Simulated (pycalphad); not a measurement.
An equivalent pycalphad script:

```python
from pycalphad import Database, equilibrium, calculate, variables as v
import numpy as np
db = Database('COST507.tdb')
comps = ['SN', 'ZR', 'VA']
phases = ['BCC_A2', 'BCT_A5', 'HCP_A3', 'LIQUID', 'OMEGA', 'SN2ZR', 'SN3ZR5', 'SNZR4']
eq = equilibrium(db, comps, phases, {v.X('ZR'): 0.4585, v.T: np.arange(2000, 499, -75), v.P: 101325, v.N: 1}, output=['HM', 'SM'])
```

All values are pycalphad results on the COST 507 light-alloy database (1999) (1 atm), not direct measurements. These are 1990s assessments: newer ones move some temperatures and phases. Amounts are mole fractions of atoms. Diffusion is slow at the low end, where real alloys seldom reach equilibrium.

Results at three of the temperatures:

```
T = 1700.00 K, P = 101325 Pa, N = 1 mol of atoms
G = -195113 J/mol, H = -2644 J/mol, S = 113.22 J/(mol K)  (SER reference)
chemical potentials (J/mol): Sn -161265, Zr -235087
phase             fraction      x(Sn)      x(Zr)
LIQUID              0.5243     0.6926     0.3074
SN3ZR5              0.4757     0.3750     0.6250
```

```
T = 1475.00 K, P = 101325 Pa, N = 1 mol of atoms
G = -171032 J/mol, H = -21121 J/mol, S = 101.63 J/(mol K)  (SER reference)
chemical potentials (J/mol): Sn -129904, Zr -219605
phase             fraction      x(Sn)      x(Zr)
SN3ZR5              0.6035     0.3750     0.6250
LIQUID              0.3965     0.7949     0.2051
```

```
T = 950.00 K, P = 101325 Pa, N = 1 mol of atoms
G = -129748 J/mol, H = -63434 J/mol, S = 69.80 J/(mol K)  (SER reference)
chemical potentials (J/mol): Sn -98659, Zr -166464
phase             fraction      x(Sn)      x(Zr)
SN2ZR               0.5709     0.6667     0.3333
SN3ZR5              0.4291     0.3750     0.6250
```

Changes of the phase set, refined by bisection:

```json
[
 {"T (°C)": "1160.2", "phases above": "liquid + SN3ZR5", "phases below": "SN2ZR + SN3ZR5"}
]
```

Database names, with the compositions (at.%) that they take in these runs: SN3ZR5: Zr 62 Sn 38; SN2ZR: Sn 67 Zr 33.
